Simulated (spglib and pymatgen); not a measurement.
# Hf6Al2Ni in P-62m

```cif
data_Al2Hf6Ni
_chemical_formula_sum 'Hf6 Al2 Ni1'
_space_group_name_H-M_alt 'P-62m'
_space_group_IT_number 189
_space_group_name_Hall 'P -6 -2'
_cell_length_a 7.79800
_cell_length_b 7.79800
_cell_length_c 3.30783
_cell_angle_alpha 90.000
_cell_angle_beta 90.000
_cell_angle_gamma 120.000
loop_
_atom_site_label
_atom_site_type_symbol
_atom_site_symmetry_multiplicity
_atom_site_Wyckoff_symbol
_atom_site_fract_x
_atom_site_fract_y
_atom_site_fract_z
_atom_site_occupancy
Hf1 Hf 3 g 0.25320 0.25320 0.50000 1
Hf2 Hf 3 f 0.00000 0.39963 0.00000 1
Al1 Al 2 d 0.33333 0.66667 0.50000 1
Ni1 Ni 1 a 0.00000 0.00000 0.00000 1
```

Describe the stacking of atomic layers parallel to (001) and the surface mesh of an ideal cut.

Surface mesh 7.798 Å × 7.798 Å, angle 120.0°, area 52.66 Å². The stacking repeats (up to a lateral shift) every 3.308 Å. Layers (atoms within 0.1 Å grouped), per mesh:

```json
[
 {"layer": "1", "height (Å)": "0.00", "atoms": "Al2 Hf3", "gap to next (Å)": "1.65"},
 {"layer": "2", "height (Å)": "1.65", "atoms": "Hf3 Ni", "gap to next (Å)": "1.65"}
]
```

The structure is the DFT-relaxed one (GGA, GGA+U or r2SCAN) of Materials Project entry mp-1206477. (spglib and pymatgen; tolerance 0.01 Å.)
